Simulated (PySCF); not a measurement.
Gas-phase reaction: 6 Cl + C3H6 (cyclic) = 3 CH2Cl2

Computed with PySCF (xtb for GFN2) and rigid-rotor harmonic-oscillator thermochemistry at 1 bar. Table values come from the NASA 1993 polynomials. † marks an energy on the PBE0/def2-TZVP geometry and frequencies; other levels use their own. MP2 freezes the core. 6-31G* has spherical d functions here. Open shells (unrestricted): Cl (multiplicity 2, electronic degeneracy 6); the rest are closed-shell singlets. GFN2 has no spin-polarisation term. Spin-orbit splitting is ignored; it lowers the true energy and changes the entropy of Cl. B3LYP is the form with VWN-RPA correlation. MP2 isn't extrapolated to the basis-set limit; its ΔH°(298 K) is -922.6 kJ in def2-SVP and -1097.2 kJ in def2-TZVPP. The harmonic model lacks anharmonicity and excited electronic states, which grow with temperature; levels with a mode under 35 cm⁻¹ are left out.

ΔH° and ΔS° at 298 K: table -1067 kJ, -417 J/K; B3LYP/6-31G* -984 kJ, -435 J/K; BLYP/def2-TZVP† -1018 kJ, -436 J/K; GFN2-xTB -1042 kJ, -430 J/K; HF/def2-TZVP† -583 kJ, -436 J/K; MP2/def2-SVP† -923 kJ, -436 J/K.

### Question
With the heat capacities included, give log10 K at 500, 600, 800, 1000, 1600 K for each.

### Answer
```json
[
 {"T (K)": "500", "table": "89.5", "B3LYP/6-31G*": "79.9", "BLYP/def2-TZVP†": "83.5", "GFN2-xTB": "86.3", "HF/def2-TZVP†": "38.0", "MP2/def2-SVP†": "73.4"},
 {"T (K)": "600", "table": "70.8", "B3LYP/6-31G*": "62.7", "BLYP/def2-TZVP†": "65.6", "GFN2-xTB": "68.1", "HF/def2-TZVP†": "27.7", "MP2/def2-SVP†": "57.3"},
 {"T (K)": "800", "table": "47.3", "B3LYP/6-31G*": "41.2", "BLYP/def2-TZVP†": "43.3", "GFN2-xTB": "45.3", "HF/def2-TZVP†": "14.9", "MP2/def2-SVP†": "37.0"},
 {"T (K)": "1000", "table": "33.2", "B3LYP/6-31G*": "28.2", "BLYP/def2-TZVP†": "29.9", "GFN2-xTB": "31.7", "HF/def2-TZVP†": "7.1", "MP2/def2-SVP†": "24.9"},
 {"T (K)": "1600", "table": "11.8", "B3LYP/6-31G*": "8.6", "BLYP/def2-TZVP†": "9.7", "GFN2-xTB": "11.1", "HF/def2-TZVP†": "-4.6", "MP2/def2-SVP†": "6.5"}
]
```
Ten kJ in ΔG° is worth 1.04 decades in K at 500 K and 0.33 at 1600 K. Holding ΔH° and ΔS° at their 298 K values would give 13.0 (table), 9.4 (B3LYP/6-31G*), 10.5 (BLYP/def2-TZVP†) at 1600 K.
